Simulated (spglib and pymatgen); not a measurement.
# ErPS: a form to analyse

This cell was written in a non-standard basis with a shifted origin.

```
ErPS
1.0
   -4.79338     1.08437     1.98420
   -3.91710    -2.29060     5.94550
    2.59461     9.98788    14.96614
Er P S
8 8 8
Cartesian
 -2.77332   6.20417  13.22097
 -0.94470   7.16297  17.14863
 -4.69049   5.16130  16.27184
 -2.37382   2.19885   9.72013
  1.07834   8.40548  14.24444
 -6.11961   0.19718   8.84333
 -0.37388   3.44659   6.82550
 -4.22555   1.24527   5.80203
 -6.17989  -1.08987   6.26655
 -3.47903  -1.53786   4.75928
 -2.08009   3.27009  12.58953
 -2.58405   5.21110  10.31131
 -3.85134  -0.10390   3.07620
 -4.98422   4.09007  13.40243
 -1.89047  -0.23322   2.00412
 -0.56316   4.43966   9.73515
 -3.09455   3.36472   7.35758
 -1.65479   8.32644  14.78168
 -3.60585   7.24091  17.80370
 -3.45846   0.11924   8.18826
 -0.05266   6.28603  12.68888
 -2.06193   5.09074  15.63026
 -5.00238   2.26942  10.36170
 -1.49242   1.32432   5.26478
```

Q: Find the space group, the conventional cell and the occupied Wyckoff positions.

A: Orthorhombic, point group mmm, Pearson symbol oP24; the primitive cell holds 24 atoms. Sites, in one of the equivalent choices of origin:

Space group Pnma (No. 62); a = 5.2999 Å, b = 5.2773 Å, c = 16.5691 Å, α = β = γ = 90.00°

| atom | site | symmetry | x | y | z |
|---|---|---|---|---|---|
| Er | 4c | .m. | 0.0162 | 0.7500 | 0.1383 |
| Er | 4c | .m. | 0.0137 | 0.2500 | 0.3536 |
| P | 8d | 1 | 0.2923 | 0.0376 | 0.0028 |
| S | 4c | .m. | 0.0149 | 0.7500 | 0.3110 |
| S | 4c | .m. | 0.0103 | 0.2500 | 0.1845 |

The structure is the DFT-relaxed one (GGA, GGA+U or r2SCAN) of Materials Project entry mp-1191596. Worked out with spglib and pymatgen to 0.01 Å.
